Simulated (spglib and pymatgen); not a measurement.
**Cr₂B₂Ir in Cmcm**

```cif
data_B16Cr16Ir8
_chemical_formula_sum 'Cr16 B16 Ir8'
_space_group_name_H-M_alt 'Cmcm'
_space_group_IT_number 63
_space_group_name_Hall '-C 2c 2'
_cell_length_a 2.88977
_cell_length_b 10.09373
_cell_length_c 13.46290
_cell_angle_alpha 90.000
_cell_angle_beta 90.000
_cell_angle_gamma 90.000
loop_
_atom_site_label
_atom_site_type_symbol
_atom_site_symmetry_multiplicity
_atom_site_Wyckoff_symbol
_atom_site_fract_x
_atom_site_fract_y
_atom_site_fract_z
_atom_site_occupancy
Cr1 Cr 8 f 0.00000 0.17472 0.05849 1
Cr2 Cr 4 c 0.00000 0.00162 0.75000 1
Cr3 Cr 4 c 0.00000 0.26876 0.25000 1
B1 B 8 f 0.00000 0.20187 0.63028 1
B2 B 8 f 0.00000 0.63518 0.18167 1
Ir1 Ir 8 f 0.00000 0.44385 0.08900 1
```

Problem. Do the factor-group analysis of the Γ-point phonons.

Solution. Point group mmm, 20 atoms in the primitive cell, 60 modes. Γ = 10Ag + 6B1g + 4B2g + 10B3g + 4Au + 10B1u + 10B2u + 6B3u. Acoustic: B1u + B2u + B3u. IR active: 9B1u + 9B2u + 5B3u. Raman active: 10Ag + 6B1g + 4B2g + 10B3g. Silent: 4Au. (Labels as in phonopy's character tables, standard setting.)

Structure: Materials Project mp-569911, relaxed with DFT. (spglib and pymatgen; tolerance 0.01 Å.)
